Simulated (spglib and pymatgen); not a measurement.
## Ti₅As₃: a form to analyse

Space group Pnma (No. 62); a = 9.8213 Å, b = 7.7364 Å, c = 6.7445 Å, α = β = γ = 90.00°

```tsv
atom	site	symmetry	x	y	z
Ti	8d	1	0.0612	0.0523	0.8010
Ti	4c	.m.	0.2308	0.2500	0.1694
Ti	4c	.m.	0.0018	0.2500	0.4707
Ti	4c	.m.	0.2095	0.7500	0.1581
As	4c	.m.	0.4810	0.2500	0.4159
As	8d	1	0.1749	0.5095	0.4280
```

Problem. Compute the powder pattern for Cu Kα radiation (λ = 1.54184 Å).

Solution. Simulated powder pattern, Cu Kα, λ = 1.54184 Å (kinematic, ideal powder, no thermal factors, no anomalous dispersion; the 30 strongest lines at most, above 1 %, up to 2θ = 90°):

```
2θ (°)  d (Å)  I/Imax (%)    hkl
------  -----  ----------  -----
28.10   3.175          25  (121)
29.39   3.039          11  (220)
30.35   2.945          41  (301)
36.51   2.461         100  (122)
36.60   2.455          12  (400)
37.33   2.409          22  (031)
38.32   2.349          18  (302)
38.42   2.343          54  (321)
39.04   2.307          53  (401)
39.94   2.257          96  (222)
41.19   2.191          19  (103)
41.77   2.163          13  (231)
41.84   2.159         8.7  (013)
43.66   2.073          39  (420)
44.31   2.044          15  (203)
45.22   2.005         8.3  (132)
45.92   1.976          21  (213)
46.98   1.934          47  (040)
50.50   1.807          27  (223)
52.71   1.737         9.1  (332)
54.10   1.695          19  (521)
55.28   1.662          13  (104)
56.96   1.617          12  (341)
62.68   1.482          12  (441)
63.14   1.473          13  (602)
75.23   1.263          11  (125)
75.41   1.260          12  (144)
75.53   1.259         8.3  (443)
78.79   1.215          16  (524)
82.42   1.170         9.5  (820)
```

Structure: Materials Project mp-1201836, relaxed with DFT. Worked out with spglib and pymatgen to 0.01 Å.
